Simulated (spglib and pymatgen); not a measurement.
```yaml
crystal:
  lattice:
    - [6.24052, 0.00000, 0.00000]
    - [0.00000, 3.69343, 0.00000]
    - [0.00000, 0.00000, 7.07895]
  atoms:
    - { symbol: Nb, position: [0.01893, 0.25000, 0.17643] }
    - { symbol: Nb, position: [0.98107, 0.75000, 0.82357] }
    - { symbol: Nb, position: [0.48107, 0.75000, 0.67643] }
    - { symbol: Nb, position: [0.51893, 0.25000, 0.32357] }
    - { symbol: Si, position: [0.78060, 0.25000, 0.61704] }
    - { symbol: Si, position: [0.21940, 0.75000, 0.38296] }
    - { symbol: Si, position: [0.71940, 0.75000, 0.11704] }
    - { symbol: Si, position: [0.28060, 0.25000, 0.88296] }
    - { symbol: Ni, position: [0.15462, 0.25000, 0.56742] }
    - { symbol: Ni, position: [0.84538, 0.75000, 0.43258] }
    - { symbol: Ni, position: [0.34538, 0.75000, 0.06742] }
    - { symbol: Ni, position: [0.65462, 0.25000, 0.93258] }
```

Problem. Give it as an XYZ file.

Solution. 
```xyz
12
Lattice="6.2405 0.0000 0.0000 0.0000 3.6934 0.0000 0.0000 0.0000 7.0789" Properties=species:S:1:pos:R:3 pbc="T T T"
Nb     0.1181     0.9234     1.2489
Nb     6.1224     2.7701     5.8300
Nb     3.0021     2.7701     4.7884
Nb     3.2384     0.9234     2.2905
Si     4.8713     0.9234     4.3680
Si     1.3692     2.7701     2.7110
Si     4.4894     2.7701     0.8285
Si     1.7511     0.9234     6.2504
Ni     0.9649     0.9234     4.0167
Ni     5.2756     2.7701     3.0622
Ni     2.1554     2.7701     0.4773
Ni     4.0852     0.9234     6.6017
```

Structure: Materials Project mp-1102658, relaxed with DFT. By spglib and pymatgen, symprec 0.01 Å.
